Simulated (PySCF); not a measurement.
Gas-phase reaction: 2 SiH2F + SiF4 + 2 H → 3 SiH2F2

Method: PySCF energies (xtb for GFN2) plus ideal-gas RRHO corrections (1 bar). † marks an energy on the PBE0/def2-TZVP geometry and frequencies; other levels use their own. Open shells (unrestricted): SiH2F (multiplicity 2), H (multiplicity 2); the rest are closed-shell singlets. GFN2 has no spin-polarisation term. SiH2F: computed as isolated molecules; such fragments, hydroxides, amides, oligomers or adducts are transient or little studied in the gas.

| level | ΔH°(298 K), kJ |
|---|---|
| GFN2-xTB | -1020 |
| PBE/def2-SVP | -734 |
| PBE0/def2-QZVP† | ___ |
| r2SCAN/def2-TZVP† | ___ |
| ωB97X-V/def2-TZVP† | -787 |

Task: What belongs in the gaps?

Result: 
- PBE0/def2-QZVP†, ΔH°(298 K), kJ: -741
- r2SCAN/def2-TZVP†, ΔH°(298 K), kJ: -743
